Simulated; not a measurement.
System: GdF3, charge 0, multiplicity 8. The spin state was set by rule; other spins were not relaxed. 
Geometry from a B3LYP-D3(BJ)/def2-TZVP optimisation:
SMILES: [F][Gd]([F])[F]
```xyz
4

Gd    -0.0275     0.0566     0.1304
F     -1.6202    -1.1533    -0.2220
F      0.0833     1.6757    -1.0905
F      1.7322    -0.9248     0.3852
```
Charge 0, spin multiplicity 8.

Property: vertical ionisation energy (to the nonet state of charge +1; each state is the SCF solution reached for its spin; the molecule has degenerate orbitals, so one determinant may break the symmetry), in eV. Cores are frozen in the correlated levels unless marked. UHF or UKS for open shells. Spin-orbit coupling is left out. The frozen core is the preceding noble-gas configuration, with the filled d and f shells of earlier blocks. Past Kr the def2 sets carry scalar-relativistic core potentials. 

```json
[
 {"level": "SVWN5/def2-TZVP", "program": "unnamed code", "vertical ionisation energy (eV)": "12.25"},
 {"level": "PBE/def2-TZVP", "program": "unnamed code", "vertical ionisation energy (eV)": "11.87"},
 {"level": "r2SCAN/def2-TZVP", "program": "unnamed code", "vertical ionisation energy (eV)": "12.13"},
 {"level": "B3LYP/def2-TZVP", "program": "unnamed code", "vertical ionisation energy (eV)": "12.58"},
 {"level": "PBE0/def2-TZVP", "program": "unnamed code", "vertical ionisation energy (eV)": "12.62"},
 {"level": "BHLYP/def2-TZVP", "program": "unnamed code", "vertical ionisation energy (eV)": "13.28"},
 {"level": "CAM-B3LYP/def2-TZVP", "program": "unnamed code", "vertical ionisation energy (eV)": "13.12"},
 {"level": "wB97M-V/def2-TZVP", "program": "unnamed code", "vertical ionisation energy (eV)": "13.17"},
 {"level": "wB97X-V/def2-TZVP", "program": "unnamed code", "vertical ionisation energy (eV)": "13.18"},
 {"level": "B2PLYP/def2-TZVP", "program": "unnamed code", "vertical ionisation energy (eV)": "13.23"}
]
```
